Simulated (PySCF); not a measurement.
Gas-phase reaction: MgCl2 + Mg = 2 MgCl

Energies from PySCF, thermal terms from the rigid-rotor harmonic-oscillator model, ideal gas at 1 bar. 'Table' is the NASA 1993 thermochemical table (part measured, part estimated). After a fit of one offset per element over all species, the range-separated, M06-2X, PBE0/def2-QZVP and CCSD(T)/def2-TZVPP enthalpies, where run, lie to one side of the table for MgCl (-24 kJ/mol): a fault of the table's entry, another state or a shared error of the levels is possible; this was not checked at source. † marks an energy on the PBE0/def2-TZVP geometry and frequencies; other levels use their own. MP2 and CCSD(T) freeze the core. 6-31G* has spherical d functions here. Open shells (unrestricted): MgCl (multiplicity 2); the rest are closed-shell singlets. B3LYP is the form with VWN-RPA correlation. For Mg the outer core is correlated in a valence basis, which is rough. MP2 isn't extrapolated to the basis-set limit. CCSD(T) isn't extrapolated to the basis-set limit. The table's entry may be an old estimate for MgCl2, MgCl (not checked at source).

```csv
level,"ΔH°(298 K), kJ"
table,158.3
B3LYP/def2-TZVP†,…
CCSD(T)/def2-TZVPP†,…
HF/6-31G*,71.7
MP2/def2-TZVPP†,124.7
PBE/def2-SVP,128.1
PBE/def2-TZVP†,125.9
PBE0/def2-QZVP†,122.5
r2SCAN/def2-TZVP†,108.0
LDA/def2-TZVP†,…
ωB97M-V/def2-TZVP†,166.1
ωB97X-V/def2-TZVP†,…
```

What belongs in the gaps?


- B3LYP/def2-TZVP†, ΔH°(298 K), kJ: 137.6
- CCSD(T)/def2-TZVPP†, ΔH°(298 K), kJ: 144.7
- LDA/def2-TZVP†, ΔH°(298 K), kJ: 132.9
- ωB97X-V/def2-TZVP†, ΔH°(298 K), kJ: 141.1
